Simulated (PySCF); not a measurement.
Gas-phase reaction: 2 AlCl + Cl2 + 2 OH → 2 AlCl2OH

Computed with PySCF (xtb for GFN2) and rigid-rotor harmonic-oscillator thermochemistry at 1 bar. † marks an energy on the PBE0/def2-TZVP geometry and frequencies; other levels use their own. CCSD(T) freezes the core. 6-31G* has spherical d functions here. Open shells (unrestricted): OH (multiplicity 2, electronic degeneracy 4); the rest are closed-shell singlets. GFN2 has no spin-polarisation term. Spin-orbit splitting is ignored; it lowers the true energy and changes the entropy of OH. AlCl2OH: computed as isolated molecules; such fragments, hydroxides, amides, oligomers or adducts are transient or little studied in the gas. CCSD(T) isn't extrapolated to the basis-set limit; its ΔH°(298 K) is -1368.9 kJ in def2-SVP and -1396.4 kJ in def2-TZVPP. The harmonic model lacks anharmonicity and excited electronic states, which grow with temperature; levels with a mode under 35 cm⁻¹ are left out. Warning, point group unlike the PBE0 one: AlCl2OH (GFN2-xTB).

| level | ΔE electronic, kJ | ΔH°(298 K), kJ | ΔS°(298 K), J/K | ΔG°(1000 K), kJ |
|---|---|---|---|---|
| CCSD(T)/def2-SVP† | -1393 | -1369 | -400 | -974 |
| GFN2-xTB | -1826 | -1805 | -393 | -1419 |
| HF/6-31G* | -1205 | -1180 | -404 | -781 |
| M06-2X/def2-TZVP† | -1437 | -1412 | -400 | -1017 |
| PBE/def2-TZVP† | -1385 | -1361 | -400 | -966 |
| r2SCAN/def2-TZVP† | -1460 | -1435 | -400 | -1040 |
| LDA/def2-TZVP† | -1549 | -1525 | -400 | -1130 |
| ωB97M-V/def2-TZVP† | -1413 | -1388 | -400 | -994 |
ΔH° is lowest at GFN2-xTB and highest at HF/6-31G*. No reference value is set beside these.
